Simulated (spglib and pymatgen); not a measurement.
## Li₃Hg in I4/mmm

```cif
data_Hg2Li6
_chemical_formula_sum 'Li6 Hg2'
_space_group_name_H-M_alt 'I4/mmm'
_space_group_IT_number 139
_space_group_name_Hall '-I 4 2'
_cell_length_a 4.20488
_cell_length_b 4.20488
_cell_length_c 7.68154
_cell_angle_alpha 90.000
_cell_angle_beta 90.000
_cell_angle_gamma 90.000
loop_
_atom_site_label
_atom_site_type_symbol
_atom_site_symmetry_multiplicity
_atom_site_Wyckoff_symbol
_atom_site_fract_x
_atom_site_fract_y
_atom_site_fract_z
_atom_site_occupancy
Li1 Li 4 d 0.00000 0.50000 0.25000 1
Li2 Li 2 b 0.00000 0.00000 0.50000 1
Hg1 Hg 2 a 0.00000 0.00000 0.00000 1
```

Task: What layers does a cut along (100) meet, and what is the surface unit cell?

Result: Surface mesh 4.205 Å × 7.682 Å, angle 90.0°, area 32.30 Å². The stacking repeats (up to a lateral shift) every 2.102 Å. Layers (atoms within 0.1 Å grouped), per mesh:

| layer | height (Å) | atoms | gap to next (Å) |
|---|---|---|---|
| 1 | 0.00 | Hg Li3 | 2.10 |

Coordinates from mp-976047 of the Materials Project (computed, not measured). By spglib and pymatgen, symprec 0.01 Å.
